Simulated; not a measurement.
One composition, many first guesses: [Al(Me)(OH)2]+. Multiplicity 2 throughout.

Start A:

```xyz
9

Al    -1.0207     0.0020    -0.0020
C      0.9737     0.0020    -0.0020
H      1.3574     0.9721    -0.3124
H      1.3751    -0.7515    -0.6744
H      1.3649    -0.1844     0.9962
O     -1.0207     0.0020    -1.6483
H     -0.9701     0.0024    -2.5911
O     -1.0207     0.0020     1.6453
H     -1.0390    -0.0467     2.5885
```
Charge +1, spin multiplicity 2.

Calculation: PBE0/def2-TZVP, unrestricted.

```json
[
 {"": "A", "start": "T-shaped, trans O/O", "first stationary point": "minimum", "final structure": "same bonds, T-shaped, trans O/O; against C: sorted bond angles differing by up to 10°; C–Al–O–H torsions 180° against 0/180°", "point group": "C1", "ΔE (kcal/mol)": "0.4"},
 {"": "B", "start": "trigonal planar", "first stationary point": "minimum", "final structure": "same bonds, planar with angles of 105°, 108° and 148°", "point group": "Cs", "ΔE (kcal/mol)": "0.0"},
 {"": "C", "start": "ligands placed rigidly round Al1: trigonal planar", "first stationary point": "minimum", "final structure": "same bonds, planar with angles of 105°, 108° and 148°", "point group": "Cs", "ΔE (kcal/mol)": "0.0"},
 {"": "D", "start": "reference geometry (rough parent molecule geometry)", "first stationary point": "minimum", "final structure": "same bonds, planar with angles of 105°, 108° and 148°; against C: another conformation or arrangement", "point group": "C1", "ΔE (kcal/mol)": "0.0"},
 {"": "E", "start": "ligands placed rigidly round Al1: trigonal pyramidal", "first stationary point": "minimum", "final structure": "same bonds, planar with angles of 105°, 108° and 148°", "point group": "Cs", "ΔE (kcal/mol)": "0.0"},
 {"": "F", "start": "pyramidal, angles summing to 284°", "first stationary point": "minimum", "final structure": "same bonds, planar with angles of 105°, 108° and 148°; against C: another conformation or arrangement", "point group": "C1", "ΔE (kcal/mol)": "0.0"},
 {"": "G", "start": "ligands placed rigidly round Al1: T-shaped", "first stationary point": "very flat minimum", "final structure": "same bonds, planar with angles of 81°, 139° and 139°; against C: Al–C 1.90 against 2.22 Å; Al–O 1.75 against 1.63/1.64 Å; sorted bond angles differing by up to 66°; H–O–Al–O torsions 66/67° against 0/180°, perhaps another electronic state", "point group": "C1", "ΔE (kcal/mol)": "13.6"}
]
```

ΔE is the electronic energy of the final structure above the lowest one found. Bonds are judged by distance (1.2 times the sum of covalent radii, 1.32 for bridging hydrogen, 1.5 where pieces are held stiffly; atoms across a flat four-ring of two O, N, S or halogen bridges, and doubly bridged s-block atoms, are not joined). An optimiser finds the nearest stationary point, so a lower structure may exist.
